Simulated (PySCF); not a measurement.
Gas-phase reaction: BH3 + 4 O → HBO2 + H2O2

Energies from PySCF, thermal terms from the rigid-rotor harmonic-oscillator model, ideal gas at 1 bar. 'Table' is the NASA 1993 thermochemical table (part measured, part estimated). † marks an energy on the PBE0/def2-TZVP geometry and frequencies; other levels use their own. MP2 and CCSD(T) freeze the core. Open shells (unrestricted): O (multiplicity 3); the rest are closed-shell singlets. Spin-orbit splitting is ignored; it lowers the true energy and changes the entropy of O. MP2 isn't extrapolated to the basis-set limit. CCSD(T) isn't extrapolated to the basis-set limit. The table's entry may be an old estimate for BH3, HBO2 (not checked at source).

| level | ΔH°(298 K), kJ |
|---|---|
| table | -1800.3 |
| BLYP/def2-TZVP† | -1813.0 |
| CCSD(T)/def2-TZVPP† | -1692.0 |
| MP2/def2-SVP† | (withheld) |
| PBE0/def2-QZVP† | (withheld) |
| PBE0/def2-SVP† | (withheld) |
| PBE0/def2-TZVP | (withheld) |
| LDA/def2-TZVP† | -2270.0 |
| ωB97M-V/def2-TZVP† | -1766.6 |
| ωB97X-V/def2-TZVP† | -1745.1 |

Task: Fill in the missing entries.

Result: 
- MP2/def2-SVP†, ΔH°(298 K), kJ: -1734.7
- PBE0/def2-QZVP†, ΔH°(298 K), kJ: -1754.0
- PBE0/def2-SVP†, ΔH°(298 K), kJ: -1754.3
- PBE0/def2-TZVP, ΔH°(298 K), kJ: -1737.7
